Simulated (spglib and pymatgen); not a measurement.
**CeAl$_{4}$Si$_{2}$Ir: one structure**

An unreduced description of a crystal follows.

```
CeAl4Si2Ir
1.0
    0.32926    -0.90948     4.15291
    0.14857    -5.07405     3.25520
    7.37453    -3.45309    -5.71910
Al Ce Ir Si
4 1 1 2
Direct
  0.16405   0.40488   0.85112
  0.16405   0.90488   0.85112
  0.48161   0.74610   0.50990
  0.48161   0.24610   0.50990
  0.32283   0.07549   0.18051
  0.32283   0.57549   0.68051
  0.03581   0.71900   0.03700
  0.60985   0.43198   0.32402
```

Question: What is the symmetry of this crystal? Give space group, standard cell and sites.

Answer: Tetragonal, point group 4/mmm, Pearson symbol tP8; the primitive cell holds 8 atoms. Sites, in one of the equivalent choices of origin:

Space group P4/mmm (No. 123); a = b = 4.264 Å, c = 7.915 Å, α = β = γ = 90.00°

```tsv
atom	site	symmetry	x	y	z
Ce	1b	4/mmm	0.0000	0.0000	0.5000
Al	4i	2mm.	0.0000	0.5000	0.1706
Si	2h	4mm	0.5000	0.5000	0.3565
Ir	1a	4/mmm	0.0000	0.0000	0.0000
```

Coordinates from mp-1078427 of the Materials Project (computed, not measured). By spglib and pymatgen, symprec 0.01 Å.
